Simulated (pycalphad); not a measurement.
CALPHAD calculation (pycalphad, COST 507 light-alloy database (1999)), 1 atm. The data set is of 1999 and partly superseded. Phase fractions are per mole of atoms. Diffusion is slow at the low end, where real alloys seldom reach equilibrium.

Task: Give the equilibrium state of W-13.3Al (at.%) at 2150 K.

Result: BCC_A2, fraction 0.916, with 7.8 Al at.%; LIQUID, fraction 0.084, with 73.1 Al at.%.

Task: Give the equilibrium state of W-13.3Al (at.%) at 725 K.

Result: 
```
T = 725.00 K, P = 101325 Pa, N = 1 mol of atoms
G = -30570 J/mol, H = 9339 J/mol, S = 55.05 J/(mol K)  (SER reference)
chemical potentials (J/mol): W -29322, Al -38709
phase             fraction       x(W)      x(Al)
BCC_A2              0.8855     0.9533     0.0467
AL4W                0.1145     0.2000     0.8000
```

Database names, with the compositions (at.%) that they take in these runs: AL4W: Al 80 W 20. BCC_A2 is bcc.
